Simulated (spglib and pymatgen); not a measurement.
Space group P-1 (No. 2); a = 8.0139 Å, b = 8.1894 Å, c = 8.8424 Å, α = 83.42°, β = 65.42°, γ = 74.47°

```json
[
 {"atom": "Cs", "site": "2i", "symmetry": "1", "x": "0.6616", "y": "0.3537", "z": "0.1601"},
 {"atom": "Cs", "site": "2i", "symmetry": "1", "x": "0.1409", "y": "0.1654", "z": "0.6377"},
 {"atom": "P", "site": "2i", "symmetry": "1", "x": "0.2195", "y": "0.1958", "z": "0.0823"},
 {"atom": "P", "site": "2i", "symmetry": "1", "x": "0.5728", "y": "0.0914", "z": "0.7687"},
 {"atom": "S", "site": "2i", "symmetry": "1", "x": "0.1517", "y": "0.3838", "z": "0.2344"},
 {"atom": "S", "site": "2i", "symmetry": "1", "x": "0.3229", "y": "0.7440", "z": "0.4024"},
 {"atom": "O", "site": "2i", "symmetry": "1", "x": "0.0887", "y": "0.1865", "z": "0.0040"},
 {"atom": "O", "site": "2i", "symmetry": "1", "x": "0.5175", "y": "0.0292", "z": "0.2673"},
 {"atom": "O", "site": "2i", "symmetry": "1", "x": "0.2570", "y": "0.0106", "z": "0.1734"},
 {"atom": "O", "site": "2i", "symmetry": "1", "x": "0.5687", "y": "0.8007", "z": "0.0596"}
]
```

Q: Which reflections appear in the electron diffraction pattern down [001]?

A: one of each Friedel pair, out to 0.42 1/Å (kinematic intensities, thin crystal, no double diffraction; above 0.5 % of the strongest):

```csv
hkl,g (1/Å),d (Å),I (%)
010,0.127,7.890,6.8
100,0.141,7.068,2.5
110,0.165,6.047,1.5
1 -1 0,0.212,4.724,1.8
020,0.253,3.945,24
120,0.258,3.869,47
210,0.280,3.565,63
200,0.283,3.534,14
1 -2 0,0.319,3.135,14
220,0.331,3.024,5.4
2 -1 0,0.337,2.967,100
130,0.372,2.688,12
310,0.412,2.425,16
230,0.415,2.410,6.7
2 -2 0,0.423,2.362,3.6
300,0.424,2.356,1.5
```

The structure is the DFT-relaxed one (GGA, GGA+U or r2SCAN) of Materials Project entry mp-1105710. By spglib and pymatgen, symprec 0.01 Å.
